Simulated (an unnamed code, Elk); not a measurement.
# How MgZnTe2 (model structure) absorbs and reflects light

Aim: the dielectric function of MgZnTe2 (model structure), and the optical constants that follow from it. The cell was made here by substitution or stacking, whether or not such a phase is known. It was built so: 1 of the 2 Mg atoms of the cell replaced by Zn in the P6_3mc structure of MgTe. The cell is first relaxed with the unnamed code.

Calculated with Elk 11.2.3 (patched build); DFT, LDA, all-electron APW+lo, Dirac cores, scalar-relativistic bands, independent-particle optical response without local fields.

**1. The structure**

Symmetry: P3m1, No. 156, trigonal system. The conventional cell has a = 4.381 Å, b = 4.381 Å, c = 7.105 Å, α = 90.00°, β = 90.00°, γ = 120.00°. Nearest to Te lie 3 Mg at 2.66 Å and 1 Zn at 2.74 Å. Te has 3 Zn at 2.66 Å and 1 Mg at 2.74 Å nearest. Nearest to Zn lie 4 Te at 2.66 to 2.74 Å. Nearest to Mg lie 4 Te at 2.66 to 2.74 Å. 1 of the 2 Mg atoms of the cell replaced by Zn in the P6_3mc structure of MgTe. Farther neighbours and most contacts between anions are not listed.

As a file:

```cif
data_structure
_symmetry_space_group_name_H-M 'P3m1'
_symmetry_Int_Tables_number 156
_cell_length_a 4.3815
_cell_length_b 4.3815
_cell_length_c 7.1054
_cell_angle_alpha 90.000
_cell_angle_beta 90.000
_cell_angle_gamma 120.000
_cell_volume 118.13
loop_
_atom_site_label
_atom_site_type_symbol
_atom_site_symmetry_multiplicity
_atom_site_Wyckoff_symbol
_atom_site_fract_x
_atom_site_fract_y
_atom_site_fract_z
_atom_site_occupancy
Te1 Te 1 a 0.00000 0.00000 0.88500 1
Te2 Te 1 c 0.66667 0.33333 0.38500 1
Zn1 Zn 1 a 0.00000 0.00000 0.50000 1
Mg1 Mg 1 c 0.66667 0.33333 0.00000 1
```

**2. Relaxation**

The structure was built or cut out here, so it is relaxed before any spectrum is computed.

This step: DFT, LDA, plane-wave PAW, default files, scalar-relativistic, relaxation (unnamed code).

Contents of input.yaml:

```yaml
crystal:
  lattice:
    - [4.38148387, 0.0, 0.0]
    - [-2.19074194, 3.79447634, 0.0]
    - [0.0, 0.0, 7.10537097]
  atoms:
    - { symbol: Te, position: [0.66666667, 0.33333333, 0.885] }
    - { symbol: Te, position: [0.33333333, 0.66666667, 0.385] }
    - { symbol: Zn, position: [0.66666667, 0.33333333, 0.5] }
    - { symbol: Mg, position: [0.33333333, 0.66666667, 0.0] }
kpoints:
  mp_grid: { grid: [6, 6, 3] }
scf:
  occupations: { method: fermi_dirac, width: 0.05 }
hamiltonian:
  xc: lda
output:
  forces: true
  stress: true
relax:
  f_tol: 0.02
  max_steps: 50
  cell: {}
```

The run is started by

```console
$ dft run input.yaml --threads 2 --pin off --max-ram 5120MiB --backend cpu --events-out ev --progress --plain --runs-dir out
```

Numbers of over 12 decimals in the logs are rounded to 6 here.

Log:

```text
Engine: dft, aarch64-unknown-linux-gnu
Pseudopotentials: kind: paw
Pseudopotential: Te, paw, valence charge 16, recommended cutoff 420 eV (normal), Te.paw
Pseudopotential: Zn, paw, valence charge 12, recommended cutoff 420 eV (normal), Zn.paw
Pseudopotential: Mg, paw, valence charge 10, recommended cutoff 420 eV (normal), Mg.paw
Functional definition: SPW92
  exchange = slater_x
  correlation = pw_c
Crystal: 4 atoms, lattice volume = 118.130 Å³
Basis set: ecut = 420 eV, 2321 PW (Γ)
Bands: 33, of which v1, the nominal top of the filled ones, is band 27 counted from 1 (26 counted from 0)
Symmetry: 6 space group operations
Space group: P3m1 (ITA 156), of the structure as read, at distance tolerance 4.9e-5 Å
k-points: 17 of 108 (time reversal used)
Non-local potential: Te, projectors of the file, l = 0: 2, l = 1: 2, l = 2: 2, l = 3: 2
Non-local potential: Zn, projectors of the file, l = 0: 2, l = 1: 2, l = 2: 3, l = 3: 1
Non-local potential: Mg, projectors of the file, l = 0: 3, l = 1: 2, l = 2: 1
PAW form: soft (Blöchl's): semilocal exchange-correlation on the pseudo side does not see the compensation charge
PAW frozen core: Te, regenerated for the run's functional, and the local potential with it (the file was generated under x = pbe(κ = 0.804, μ = 0.219515), c = pbe(β = 0.066725))
PAW frozen core: Zn, regenerated for the run's functional, and the local potential with it (the file was generated under x = pbe(κ = 0.804, μ = 0.219515), c = pbe(β = 0.066725))
PAW frozen core: Mg, regenerated for the run's functional, and the local potential with it (the file was generated under x = pbe(κ = 0.804, μ = 0.219515), c = pbe(β = 0.066725))
PAW one-centre angular grid: Te, 590 points (default); XC on 64 Gauss nodes
PAW one-centre angular grid: Zn, 590 points (default); XC on 64 Gauss nodes
PAW one-centre angular grid: Mg, 110 points (default); XC on 64 Gauss nodes
Initial density: superposition of atomic densities (neutral atoms: chi_scale 0, normalization atom), corrected by the library's trained network
Initial wavefunctions: pseudopotential atomic-orbital guess
Functional: x = slater, c = lda
SCF iter   1: F=—  HF=-18804.541379 eV  |F-HF|=—  |Δ(HF+E_count)|=         —  Δρ=5.01e-3  dr2=1.40e-2  ethr=1.77e-3  ⟨swp⟩=7.6  Hψ=2553  notcnv=0
preconditioner: auto → Resta (q_TF=auto, 2.395 Å⁻¹)  ε∞=4.2  [insulator: Δε(μ)=1.211 eV  Ē_g=9.794 eV  σ=0.050 eV  W_gap=1.00  n_scr=22 (ndim 8)  ℏωp=17.4 eV  f_vac=0.093  D(μ)=0.00/eV (n_scr^D=0)  ε∞_Penn≈4.2]
SCF iter   2: F=—  HF=-18804.534471 eV  |F-HF|=—  |Δ(HF+E_count)|=   6.91e-3  Δρ=2.21e-3  dr2=3.52e-3  ethr=2.58e-5  ⟨swp⟩=2.0  Hψ=1230  notcnv=0  defer=19
SCF iter   3: F=—  HF=-18804.534035 eV  |F-HF|=—  |Δ(HF+E_count)|=   4.36e-4  Δρ=1.09e-3  dr2=8.36e-4  ethr=6.51e-6  ⟨swp⟩=2.0  Hψ=996  notcnv=0  defer=19
SCF iter   4: F=—  HF=-18804.533790 eV  |F-HF|=—  |Δ(HF+E_count)|=   2.45e-4  Δρ=3.51e-4  dr2=1.45e-4  ethr=1.55e-6  ⟨swp⟩=2.0  Hψ=671  notcnv=0  defer=19
SCF iter   5: F=—  HF=-18804.533779 eV  |F-HF|=—  |Δ(HF+E_count)|=   1.10e-5  Δρ=8.63e-5  dr2=1.61e-5  ethr=2.69e-7  ⟨swp⟩=2.2  Hψ=708  notcnv=0  defer=19
SCF iter   6: F=—  HF=-18804.533792 eV  |F-HF|=—  |Δ(HF+E_count)|=   1.25e-5  Δρ=2.77e-5  dr2=1.40e-6  ethr=2.98e-8  ⟨swp⟩=2.0  Hψ=726  notcnv=0  defer=19
SCF iter   7: F=—  HF=-18804.533792 eV  |F-HF|=—  |Δ(HF+E_count)|=   4.33e-7  Δρ=6.44e-6  dr2=1.03e-7  ethr=2.60e-9  ⟨swp⟩=2.1  Hψ=742  notcnv=0  defer=19
SCF iter   8: F=-18804.533792 eV  HF=-18804.533792 eV  |F-HF|=6.44e-10  |Δ(HF+E_count)|=   3.19e-8  Δρ=1.93e-6  dr2=8.04e-9  ethr=1.85e-10  ⟨swp⟩=4.0  Hψ=1856  notcnv=0
SCF 1 converged in 8 iterations: F = -18804.533792 eV  dr2 = 8.04e-9
  greatest PAW one-centre occupation: 1.000 electrons in one spin orbital (limit 2), on the Mg atom at site 3 (counted from 0), in its partial waves of l = 1
relax step   1: F+E_penalty+E_count = -18804.53379197 eV  Δ(F+E_penalty+E_count) = +0.000e0 eV  max|allowed force component| = 8.957e-1 eV/Å  Δτ_max = 0.0000 Å  P = +0.183 GPa  Ω = 118.130 Å³  (8 SCF iters, dr2 threshold 1.00e-7 eV, accepted)
Crystal: 4 atoms, lattice volume = 118.403 Å³
Initial density: handed on by an earlier stage of this run
Initial wavefunctions: those handed on with the density
iter 1 solved again at ethr=5.95e-5 eV; its pass at ethr=3.10e-3 eV (dr2=3.21e-2 eV) is discarded
SCF iter   1: F=—  HF=-18804.572575 eV  |F-HF|=—  |Δ(HF+E_count)|=         —  Δρ=6.16e-3  dr2=3.40e-2  ethr=5.95e-5  ⟨swp⟩=2.0  Hψ=2964  notcnv=0
preconditioner: auto → Resta (q_TF=auto, 2.394 Å⁻¹)  ε∞=4.1  [insulator: Δε(μ)=1.237 eV  Ē_g=9.844 eV  σ=0.050 eV  W_gap=1.00  n_scr=22 (ndim 8)  ℏωp=17.4 eV  f_vac=0.092  D(μ)=0.00/eV (n_scr^D=0)  ε∞_Penn≈4.1]
SCF iter   2: F=—  HF=-18804.563652 eV  |F-HF|=—  |Δ(HF+E_count)|=   8.92e-3  Δρ=2.94e-3  dr2=8.56e-3  ethr=5.95e-5  ⟨swp⟩=3.0  Hψ=1019  notcnv=0
SCF iter   3: F=—  HF=-18804.562058 eV  |F-HF|=—  |Δ(HF+E_count)|=   1.59e-3  Δρ=1.30e-3  dr2=1.38e-3  ethr=1.58e-5  ⟨swp⟩=2.0  Hψ=821  notcnv=0
SCF iter   4: F=—  HF=-18804.561472 eV  |F-HF|=—  |Δ(HF+E_count)|=   5.86e-4  Δρ=4.25e-4  dr2=2.26e-4  ethr=2.55e-6  ⟨swp⟩=2.0  Hψ=746  notcnv=0
SCF iter   5: F=—  HF=-18804.561442 eV  |F-HF|=—  |Δ(HF+E_count)|=   2.97e-5  Δρ=1.23e-4  dr2=2.90e-5  ethr=4.18e-7  ⟨swp⟩=2.0  Hψ=658  notcnv=0
SCF iter   6: F=—  HF=-18804.561443 eV  |F-HF|=—  |Δ(HF+E_count)|=   4.66e-7  Δρ=2.98e-5  dr2=1.76e-6  ethr=5.37e-8  ⟨swp⟩=2.9  Hψ=963  notcnv=0
SCF iter   7: F=-18804.561443 eV  HF=-18804.561443 eV  |F-HF|=1.26e-8  |Δ(HF+E_count)|=   6.70e-7  Δρ=9.38e-6  dr2=1.21e-7  ethr=7.41e-10  ⟨swp⟩=5.0  Hψ=2041  notcnv=0
SCF 2 converged in 7 iterations: F = -18804.561443 eV  dr2 = 1.21e-7
relax step   2: F+E_penalty+E_count = -18804.56144330 eV  Δ(F+E_penalty+E_count) = -2.765e-2 eV  max|allowed force component| = 7.670e-1 eV/Å  Δτ_max = 0.1918 Å  P = +0.223 GPa  Ω = 118.403 Å³  energy of the carried Pulay correction = -4.897e-5 eV  (7 SCF iters, dr2 threshold 4.00e-7 eV, accepted)
Crystal: 4 atoms, lattice volume = 118.437 Å³
Basis set: ecut = 420 eV, 2311 PW (Γ)
iter 1 solved again at ethr=1.76e-5 eV; its pass at ethr=3.10e-3 eV (dr2=9.50e-3 eV) is discarded
SCF iter   1: F=—  HF=-18804.618482 eV  |F-HF|=—  |Δ(HF+E_count)|=         —  Δρ=3.01e-3  dr2=9.13e-3  ethr=1.76e-5  ⟨swp⟩=2.0  Hψ=3333  notcnv=0
preconditioner: auto → Resta (q_TF=auto, 2.394 Å⁻¹)  ε∞=4.1  [insulator: Δε(μ)=1.253 eV  Ē_g=9.828 eV  σ=0.050 eV  W_gap=1.00  n_scr=22 (ndim 8)  ℏωp=17.4 eV  f_vac=0.084  D(μ)=0.00/eV (n_scr^D=0)  ε∞_Penn≈4.1]
SCF iter   2: F=—  HF=-18804.616022 eV  |F-HF|=—  |Δ(HF+E_count)|=   2.46e-3  Δρ=1.42e-3  dr2=2.17e-3  ethr=1.69e-5  ⟨swp⟩=2.2  Hψ=957  notcnv=0
SCF iter   3: F=—  HF=-18804.615538 eV  |F-HF|=—  |Δ(HF+E_count)|=   4.84e-4  Δρ=6.29e-4  dr2=3.28e-4  ethr=4.02e-6  ⟨swp⟩=2.0  Hψ=741  notcnv=0
SCF iter   4: F=—  HF=-18804.615390 eV  |F-HF|=—  |Δ(HF+E_count)|=   1.47e-4  Δρ=1.93e-4  dr2=5.86e-5  ethr=6.07e-7  ⟨swp⟩=2.0  Hψ=746  notcnv=0
SCF iter   5: F=—  HF=-18804.615381 eV  |F-HF|=—  |Δ(HF+E_count)|=   8.94e-6  Δρ=5.13e-5  dr2=6.48e-6  ethr=1.09e-7  ⟨swp⟩=2.0  Hψ=733  notcnv=0
SCF iter   6: F=—  HF=-18804.615381 eV  |F-HF|=—  |Δ(HF+E_count)|=   1.50e-7  Δρ=1.49e-5  dr2=5.14e-7  ethr=1.20e-8  ⟨swp⟩=2.1  Hψ=791  notcnv=0
SCF iter   7: F=-18804.615381 eV  HF=-18804.615381 eV  |F-HF|=2.80e-9  |Δ(HF+E_count)|=   1.71e-7  Δρ=5.08e-6  dr2=3.15e-8  ethr=7.41e-10  ⟨swp⟩=4.6  Hψ=1909  notcnv=0
SCF 3 converged in 7 iterations: F = -18804.615381 eV  dr2 = 3.15e-8
relax step   3: F+E_penalty+E_count = -18804.61538147 eV  Δ(F+E_penalty+E_count) = -5.394e-2 eV  max|allowed force component| = 1.369e-1 eV/Å  Δτ_max = 0.0739 Å  P = -0.093 GPa  Ω = 118.437 Å³  energy of the carried Pulay correction = -5.501e-5 eV  (7 SCF iters, dr2 threshold 4.00e-7 eV, accepted)
[...]
relax step   4: F+E_penalty+E_count = -18804.61775328 eV  Δ(F+E_penalty+E_count) = -2.372e-3 eV  max|allowed force component| = 4.618e-2 eV/Å  Δτ_max = 0.0166 Å  P = -0.045 GPa  Ω = 118.269 Å³  energy of the carried Pulay correction = -2.499e-5 eV  (5 SCF iters, dr2 threshold 4.00e-7 eV, accepted)
[...]
relax step   5: F+E_penalty+E_count = -18804.61795755 eV  Δ(F+E_penalty+E_count) = -2.043e-4 eV  max|allowed force component| = 1.061e-2 eV/Å  Δτ_max = 0.0074 Å  P = +0.003 GPa  Ω = 118.161 Å³  energy of the carried Pulay correction = -5.644e-6 eV  (6 SCF iters, dr2 threshold 1.33e-7 eV, accepted)
Initial wavefunctions: pseudopotential atomic-orbital guess (no wavefunctions were taken with the density)
iter 1 solved again at ethr=3.10e-7 eV; its pass at ethr=3.10e-3 eV (dr2=1.68e-4 eV) is discarded
SCF iter   1: F=—  HF=-18804.617927 eV  |F-HF|=—  |Δ(HF+E_count)|=         —  Δρ=1.54e-4  dr2=6.29e-7  ethr=3.10e-7  ⟨swp⟩=3.9  Hψ=4241  notcnv=0
preconditioner: auto → Resta (q_TF=auto, 2.394 Å⁻¹)  ε∞=4.1  [insulator: Δε(μ)=1.272 eV  Ē_g=9.834 eV  σ=0.050 eV  W_gap=1.00  n_scr=22 (ndim 8)  ℏωp=17.4 eV  f_vac=0.085  D(μ)=0.00/eV (n_scr^D=0)  ε∞_Penn≈4.1]
SCF iter   2: F=—  HF=-18804.617955 eV  |F-HF|=—  |Δ(HF+E_count)|=   2.84e-5  Δρ=7.76e-5  dr2=1.64e-7  ethr=1.16e-9  ⟨swp⟩=1.8  Hψ=660  notcnv=0
SCF iter   3: F=—  HF=-18804.617965 eV  |F-HF|=—  |Δ(HF+E_count)|=   9.67e-6  Δρ=8.57e-7  dr2=1.42e-9  ethr=3.04e-10  ⟨swp⟩=1.0  Hψ=561  notcnv=0
SCF iter   4: F=—  HF=-18804.617965 eV  |F-HF|=—  |Δ(HF+E_count)|=  3.27e-10  Δρ=5.71e-7  dr2=4.94e-10  ethr=2.62e-12  ⟨swp⟩=2.0  Hψ=996  notcnv=0
SCF iter   5: F=—  HF=-18804.617965 eV  |F-HF|=—  |Δ(HF+E_count)|=  1.16e-10  Δρ=4.56e-7  dr2=2.23e-10  ethr=1.00e-12  ⟨swp⟩=2.0  Hψ=748  notcnv=0
SCF iter   6: F=-18804.617965 eV  HF=-18804.617965 eV  |F-HF|=3.64e-12  |Δ(HF+E_count)|=  8.37e-11  Δρ=8.48e-8  dr2=1.39e-11  ethr=1.00e-12  ⟨swp⟩=4.0  Hψ=2338  notcnv=0
SCF 6 converged in 6 iterations: F = -18804.617965 eV  dr2 = 1.39e-11
relax step   6: F+E_penalty+E_count = -18804.61796489 eV  Δ(F+E_penalty+E_count) = -7.340e-6 eV  max|allowed force component| = 1.060e-2 eV/Å  Δτ_max = 0.0000 Å  P = +0.004 GPa  Ω = 118.161 Å³  stress off target by 9.97e-3 GPa  SCF on the basis re-selected at this cell (its energy is not comparable with the rows above)  (6 SCF iters)
basis re-selected at this cell: Δ(F+E_penalty+E_count) = -7.340e-6 eV, ΔP = +0.001 GPa vs the last step (what re-selecting the basis moved, of the pressure what is left beyond the Pulay correction that the steps carried, after the strain that the cell walked since its last selection, with what the two solves' SCF thresholds leave and, on support functions, any second-order correction that the steps lacked; it is no measure of the basis error at this ecutwfc). The dense FFT grid was sized anew with the basis: this SCF ran on 30×30×50 points, the steps before it on 30×30×48, so part of this shift can come from that change (see relax.cell in the input reference). [rest of the remark cut]
SCF converged after 6 iterations
Free energy (F): -18804.617965 eV
Harris-Foulkes:  -18804.617965 eV  (|F-HF|=3.64e-12)
Internal energy: -18804.617965 eV  (E = F + TS)
E sigma→0 (E₀):  -18804.617965 eV
Entropy (-TS):   -0.000000 eV (-0.000 meV/atom)
Fermi energy:    6.567782 eV
--- Per-component energies (eV) ---
  E_band       = -931.043954
  E_kinetic    = 572.798212
  E_local      = -6605.930906  (includes V_loc(G=0)·N_el)
  E_nonlocal   = 104.508918
  E_hartree    = 3246.411168
  E_xc         = -412.377770
  E_vxc        = -301.235467  (∫ρ·V_xc dr)
  E_paw        = -11048.884249  (= ΣΔE_a)
  E_vpaw       = -1194.006408  (= ΣTr[D̂ρ^β])
  E_aug_tail   = -0.000751  (compensation charges beyond the density's cutoff)
  E_ewald      = -4664.207529
  E_core_change = 3.064943  (= ΣΔE_core)
  E_smearing   = -0.000000  (= −TS)
  E_closure    = 0.000000  (closes the sum)
  Σ components = -18804.617965   (vs F -18804.617965, Δ=0.00e0)
--- Forces (eV/Å), atoms counted from 1 ---
  atom   1  Te     0.00000000     0.00000000    -0.00169865
  atom   2  Te     0.00000000     0.00000000     0.00580659
  atom   3  Zn    -0.00000000    -0.00000000    -0.01059710
  atom   4  Mg     0.00000000     0.00000000     0.00648959
  max |Σ_I F_I| component: 4.41e-7 eV/Å
--- Stress (GPa, compression-positive) ---
        0.000426      -0.000000       0.000000
       -0.000000       0.000426      -0.000000
        0.000000      -0.000000       0.009966
  P = ⅓ Tr σ = 0.0036 GPa (0.036 kbar)
--- Relaxed structure (5 steps of the walk, 5 accepted, 1 SCFs on fresh bases) ---
  F+E_penalty+E_count = -18804.61796489 eV   max|allowed force component| = 1.060e-2 eV/Å   (the final SCF, on the basis selected at the relaxed cell)
  cell:  # Å, volume = 118.1613 Å³
    - [4.345904, 2.863309354131527e-9, 8.213058076475623e-19]
    - [-2.172952, 3.763663, -6.905678104427927e-19]
    - [1.3318963657144605e-18, -5.241564502247399e-19, 7.224113]
  atoms:
    - { symbol: Te, position: [0.666667, 0.333333, 0.865536] }
    - { symbol: Te, position: [0.333333, 0.666667, 0.391049] }
    - { symbol: Zn, position: [0.666667, 0.333333, 0.505528] }
    - { symbol: Mg, position: [0.333333, 0.666667, 0.00788725] }
```

The job ended after 15 s (2 threads of Arm Neoverse V2, shared host; peak memory 0.36 GiB; 29 s of CPU time).

Step by step:

| step | energy less that of the first step (eV) | largest force component (eV/Å) | pressure (GPa) | volume (Å³) |
| --- | --- | --- | --- | --- |
| 1 | 0.0000 | 0.8957 | 0.18 | 118.13 |
| 2 | -0.0277 | 0.7670 | 0.22 | 118.40 |
| 3 | -0.0816 | 0.1369 | -0.09 | 118.44 |
| 4 | -0.0840 | 0.0462 | -0.05 | 118.27 |
| 5 | -0.0842 | 0.0106 | 0.00 | 118.16 |
| 6* | -0.0842 | 0.0106 | 0.00 | 118.16 |

Relaxation steps marked * repeat the geometry before them on a plane-wave basis chosen anew for their cell, so energy and pressure can jump there.

The run keeps the 6 symmetry operations that it works with, so distortions that break them were not tested.

| conventional cell, symmetrised | before | after | change |
| --- | --- | --- | --- |
| a (Å) | 4.381 | 4.346 | -0.8 % |
| b (Å) | 4.381 | 4.346 | -0.8 % |
| c (Å) | 7.105 | 7.224 | +1.7 % |
| volume (Å³/atom) | 29.53 | 29.54 | +0.0 % |

The atoms that moved most (Å, as changes of fractional coordinates times the final cell):

| atom | dx | dy | dz | length |
| --- | --- | --- | --- | --- |
| Te1 | 0.000 | 0.000 | -0.141 | 0.141 |
| Mg4 | 0.000 | 0.000 | 0.057 | 0.057 |
| Te2 | 0.000 | 0.000 | 0.044 | 0.044 |
| Zn3 | 0.000 | 0.000 | 0.040 | 0.040 |

The relaxed structure:

```xyz
4
Lattice="4.3459 0.0000 0.0000 -2.1730 3.7637 0.0000 0.0000 0.0000 7.2241" Properties=species:S:1:pos:R:3 pbc="T T T"
Te    2.1730    1.2546    6.2527
Te    0.0000    2.5091    2.8250
Zn    2.1730    1.2546    3.6520
Mg    0.0000    2.5091    0.0570
```

The relaxation ends with a largest force component of 0.011 eV/Å and a pressure of 0.00 GPa.

(Part 1 of 2 ends here.)

[Machine, clock and banner lines and Python warnings are left out of the logs.]

[Logs are printed without paths, hosts, clocks, repeated set-up lines and the standing remarks that a program may print on its own settings, such as how far it seeks lower states.]

[Hosts, paths, dates, database ids (printed as entryN), source tags and the programs' standing remarks are cut or masked in the printed files.]
